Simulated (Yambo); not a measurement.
Yambo run on SrGaGeH (space group P3m1, No. 156). The wavefunctions are norm-conserving PBE (stringent potentials; Quantum ESPRESSO, 124 Ry, no spin-orbit coupling) ones on a 3×3×2 mesh (27 occupied bands); a = b = 4.2018 Å, c = 4.8476 Å, α = β = 90.00°, γ = 120.00°.

Yambo input:

```
rim_cut
gw0
dyson
el_el_corr
HF_and_locXC
cohsex
em1s
RandQpts= 1000000
RandGvec= 1 Ry
EXXRLvcs= 124 Ry
VXCRLvcs= 496 Ry
Chimod= "HARTREE"
% BndsRnXs
 9 | 343 |
%
NGsBlkXs= 15 Ry
% LongDrXs
 1.0 | 1.0 | 1.0 |
%
ExtendOut
% QPkrange
 2 | 2 | 27 | 28 |
%
```

k points by index: 2 = A.

Table of the .qp output:

```
#    K-point    Band    Eo [eV]    E [eV]    E-Eo [eV]    Vxc [eV]    Vnlxc [eV]    Sc|Eo [eV]    Re(Z)    Im(Z)
#
    2    27    0.000000    -2.557049    -2.557049    -11.76348    -13.09200    -1.228532    1.000000    0.000000
    2    28    0.509915    -1.348811    -1.858726    -13.71869    -9.454134    -6.123287    1.000000    0.000000
```
(The two width columns are left out.) Convergence of these settings isn't established.

Geometry relaxed with PBEsol.
